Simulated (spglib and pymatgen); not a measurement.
Space group P-3m1 (No. 164); a = b = 5.8850 Å, c = 7.4049 Å, α = β = 90.00°, γ = 120.00°

| atom | site | symmetry | x | y | z |
|---|---|---|---|---|---|
| K | 1b | -3m. | 0.0000 | 0.0000 | 0.5000 |
| Sc | 1a | -3m. | 0.0000 | 0.0000 | 0.0000 |
| Mo | 2d | 3m. | 0.3333 | 0.6667 | 0.2482 |
| O | 6i | .m. | 0.1645 | 0.3290 | 0.1719 |
| O | 2d | 3m. | 0.3333 | 0.6667 | 0.4844 |

### Question
Decompose the zone-centre vibrations into irreducible representations and say which are IR or Raman active.

### Answer
Point group -3m, 12 atoms in the primitive cell, 36 modes. Γ = 4A1g + A2g + 5Eg + A1u + 6A2u + 7Eu. Acoustic: A2u + Eu. IR active: 5A2u + 6Eu. Raman active: 4A1g + 5Eg. Silent: A2g + A1u. (Labels as in phonopy's character tables, standard setting.)

Coordinates from mp-18837 of the Materials Project (computed, not measured). By spglib and pymatgen, symprec 0.01 Å.
